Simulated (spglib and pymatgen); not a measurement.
**ErNiB4: a form to analyse**

This cell was written in a non-standard basis with a shifted origin.

```yaml
crystal:
  lattice:
    - [-6.21096, 1.68771, 2.00640]
    - [0.46651, -1.38052, -3.03060]
    - [-0.88541, -11.69303, 1.45890]
  atoms:
    - { symbol: B, position: [0.41033, 0.58091, 0.90614] }
    - { symbol: B, position: [0.21605, 0.26277, 0.03000] }
    - { symbol: B, position: [0.47979, 0.15037, 0.40614] }
    - { symbol: B, position: [0.91033, 0.95071, 0.03634] }
    - { symbol: B, position: [0.80847, 0.11679, 0.76840] }
    - { symbol: B, position: [0.58165, 0.98429, 0.67408] }
    - { symbol: B, position: [0.97979, 0.52017, 0.53634] }
    - { symbol: B, position: [0.08165, 0.88997, 0.26840] }
    - { symbol: B, position: [0.83254, 0.72120, 0.18806] }
    - { symbol: B, position: [0.33254, 0.65484, 0.75442] }
    - { symbol: B, position: [0.17407, 0.83831, 0.41248] }
    - { symbol: B, position: [0.55758, 0.37988, 0.25442] }
    - { symbol: B, position: [0.30847, 0.21111, 0.17408] }
    - { symbol: B, position: [0.05758, 0.44624, 0.68806] }
    - { symbol: B, position: [0.71605, 0.88029, 0.91248] }
    - { symbol: B, position: [0.67407, 0.22079, 0.53000] }
    - { symbol: Er, position: [0.82227, 0.02767, 0.37132] }
    - { symbol: Er, position: [0.56785, 0.07341, 0.07116] }
    - { symbol: Er, position: [0.06785, 0.77325, 0.87132] }
    - { symbol: Er, position: [0.32227, 0.32783, 0.57116] }
    - { symbol: Ni, position: [0.06131, 0.50486, 0.13317] }
    - { symbol: Ni, position: [0.82881, 0.77236, 0.63317] }
    - { symbol: Ni, position: [0.32881, 0.59622, 0.30931] }
    - { symbol: Ni, position: [0.56131, 0.32872, 0.80931] }
```

### Question
Determine the space group and list the independent atoms.

### Answer
Orthorhombic, point group mmm, Pearson symbol oP24; the primitive cell holds 24 atoms. Sites, in one of the equivalent choices of origin:

Space group Pbam (No. 55); a = 5.843 Å, b = 11.328 Å, c = 3.363 Å, α = β = γ = 90.00°

```tsv
atom	site	symmetry	x	y	z
Er	4g	..m	0.1272	0.3499	0.0000
Ni	4g	..m	0.1338	0.0881	0.0000
B	4h	..m	0.2847	0.1849	0.5000
B	4h	..m	0.3625	0.0332	0.5000
B	4h	..m	0.3866	0.4528	0.5000
B	4h	..m	0.4790	0.3088	0.5000
```

Coordinates from mp-1192068 of the Materials Project (computed, not measured). Analysis: spglib and pymatgen, 0.01 Å.
